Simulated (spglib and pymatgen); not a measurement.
Space group P-1 (No. 2); a = 3.8514 Å, b = 4.8673 Å, c = 6.2000 Å, α = 89.54°, β = 73.79°, γ = 89.89°

| atom | site | symmetry | x | y | z |
|---|---|---|---|---|---|
| Mn | 2i | 1 | 0.4919 | 0.1867 | 0.7502 |
| C | 2i | 1 | 0.0011 | 0.3122 | 0.2499 |
| O | 2i | 1 | 0.0082 | 0.5791 | 0.2488 |
| O | 2i | 1 | 0.2597 | 0.1739 | 0.1159 |
| O | 2i | 1 | 0.7337 | 0.1806 | 0.3844 |

Task: How many optical modes are there at Γ, of which symmetry, and which show in IR and Raman spectra?

Result: Point group -1, 10 atoms in the primitive cell, 30 modes. Γ = 15Ag + 15Au. Acoustic: 3Au. IR active: 12Au. Raman active: 15Ag. Silent: none. (Labels as in phonopy's character tables, standard setting.)

Structure: Materials Project mp-1078473, relaxed with DFT. (spglib and pymatgen; tolerance 0.01 Å.)
